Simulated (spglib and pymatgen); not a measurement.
K$_{2}$(NbCl$_{3}$)$_{3}$ structure problem

```cif
data_Cl36K8Nb12
_chemical_formula_sum 'K8 Nb12 Cl36'
_space_group_name_H-M_alt 'C2/m'
_space_group_IT_number 12
_space_group_name_Hall '-C 2y'
_cell_length_a 10.12852
_cell_length_b 16.72660
_cell_length_c 9.63134
_cell_angle_alpha 90.000
_cell_angle_beta 115.247
_cell_angle_gamma 90.000
loop_
_atom_site_label
_atom_site_type_symbol
_atom_site_symmetry_multiplicity
_atom_site_Wyckoff_symbol
_atom_site_fract_x
_atom_site_fract_y
_atom_site_fract_z
_atom_site_occupancy
K1 K 8 j 0.10840 0.33930 0.32630 1
Nb1 Nb 8 j 0.13490 0.08760 0.14220 1
Nb2 Nb 4 i 0.12180 0.00000 0.87170 1
Cl1 Cl 8 j 0.01670 0.10370 0.31790 1
Cl2 Cl 8 j 0.30670 0.19830 0.32560 1
Cl3 Cl 4 i 0.27420 0.00000 0.71380 1
Cl4 Cl 4 i 0.32170 0.00000 0.33480 1
Cl5 Cl 4 g 0.00000 0.20790 0.00000 1
Cl6 Cl 8 j 0.30280 0.10470 0.01670 1
```

Task: List the strongest reflections for Mo Kα radiation (λ = 0.71073 Å).

Result: Simulated powder pattern, Mo Kα, λ = 0.71073 Å (kinematic, ideal powder, no thermal factors, no anomalous dispersion; the 30 strongest lines at most, above 1 %, up to 2θ = 45°):

| 2θ (°) | d (Å) | I/Imax (%) | hkl |
|---|---|---|---|
| 4.68 | 8.711 | 63 | (001) |
| 4.87 | 8.363 | 59 | (020) |
| 5.07 | 8.035 | 100 | (110) |
| 5.46 | 7.458 | 81 | (-1 1 1) |
| 6.75 | 6.033 | 27 | (021) |
| 9.36 | 4.356 | 8.0 | (002) |
| 11.20 | 3.641 | 10 | (-1 3 2) |
| 12.99 | 3.142 | 7.4 | (150) |
| 14.44 | 2.827 | 16 | (151) |
| 14.61 | 2.795 | 9.7 | (-3 3 2) |
| 14.89 | 2.743 | 9.8 | (023) |
| 14.90 | 2.740 | 32 | (-3 1 3) |
| 15.25 | 2.678 | 47 | (241)+(330) |
| 16.31 | 2.505 | 7.4 | (-2 4 3) |
| 16.66 | 2.453 | 11 | (113) |
| 17.12 | 2.388 | 49 | (152)+(-4 2 1) |
| 17.39 | 2.351 | 8.4 | (-4 0 3) |
| 17.80 | 2.297 | 11 | (-1 7 1) |
| 18.30 | 2.234 | 13 | (242) |
| 18.78 | 2.178 | 23 | (261)+(171) |
| 19.65 | 2.083 | 20 | (-4 0 4) |
| 19.66 | 2.082 | 7.7 | (-2 6 3) |
| 20.93 | 1.957 | 9.0 | (-5 1 1)+(172) |
| 21.35 | 1.918 | 18 | (262) |
| 23.40 | 1.752 | 13 | (313) |
| 23.46 | 1.748 | 16 | (-2 4 5) |
| 23.67 | 1.733 | 17 | (-5 5 2) |
| 24.53 | 1.673 | 8.2 | (0 10 0) |
| 25.94 | 1.583 | 8.6 | (-2 6 5) |
| 28.57 | 1.440 | 7.9 | (-6 6 2) |

Coordinates from mp-28501 of the Materials Project (computed, not measured). Analysis: spglib and pymatgen, 0.01 Å.
